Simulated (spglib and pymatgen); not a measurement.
# Nb$_{2}$CS$_{2}$ in R-3m

Space group R-3m, hexagonal axes (No. 166); a = 3.3055 Å, b = 3.3055 Å, c = 26.6808 Å, α = 90.00°, β = 90.00°, γ = 120.00°

| atom | site | symmetry | x | y | z |
|---|---|---|---|---|---|
| Nb | 6c | 3m | 0.0000 | 0.0000 | 0.3783 |
| C | 3a | -3m | 0.0000 | 0.0000 | 0.0000 |
| S | 6c | 3m | 0.0000 | 0.0000 | 0.2277 |

**Question.** Describe the stacking of atomic layers parallel to (012) and the surface mesh of an ideal cut.

**Answer.** Surface mesh 3.305 Å × 9.096 Å, angle 90.0°, area 30.07 Å². The stacking repeats (up to a lateral shift) every 2.799 Å. Layers (atoms within 0.1 Å grouped), per mesh:

| layer | height (Å) | atoms | gap to next (Å) |
|---|---|---|---|
| 1 | 0.00 | Nb | 0.59 |
| 2 | 0.59 | S | 0.25 |
| 3 | 0.84 | S | 0.59 |
| 4 | 1.44 | Nb | 0.68 |
| 5 | 2.12 | C | 0.68 |

Structure: Materials Project mp-4384, relaxed with DFT. Analysis: spglib and pymatgen, 0.01 Å.
